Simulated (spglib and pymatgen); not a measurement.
**CsYZnTe$_{3}$ structure problem**

```
CsYZnTe3
1.0
    2.22992    -8.57724     0.00000
    2.22992     8.57724     0.00000
    0.00000     0.00000    11.79406
Cs Y Zn Te
2 2 2 6
Cartesian
  2.22992   4.20285   8.84554
  2.22992  -4.20285   2.94851
  0.00000   0.00000   0.00000
  0.00000   0.00000   5.89703
  2.22992  -0.68343   8.84554
  2.22992   0.68343   2.94851
  2.22992  -2.07381  11.11743
  2.22992   2.07381   0.67663
  2.22992   2.07381   5.22040
  2.22992  -2.07381   6.57366
  2.22992  -7.58486   8.84554
  2.22992   7.58486   2.94851
```

Q: Give the reciprocal lattice vectors (with 2π) and the volume of the Brillouin zone.

A: rows in 1/Å:
```
 1.4088  -0.3663   0.0000
 1.4088   0.3663   0.0000
 0.0000   0.0000   0.5327
```

Zone volume 0.5498 Å⁻³.

Q: Reduce the Γ-centred 8×8×4 Monkhorst–Pack mesh by symmetry and time reversal: how many points are left?

A: 63 of 256.

Structure: Materials Project mp-1103744, relaxed with DFT. By spglib and pymatgen, symprec 0.01 Å.
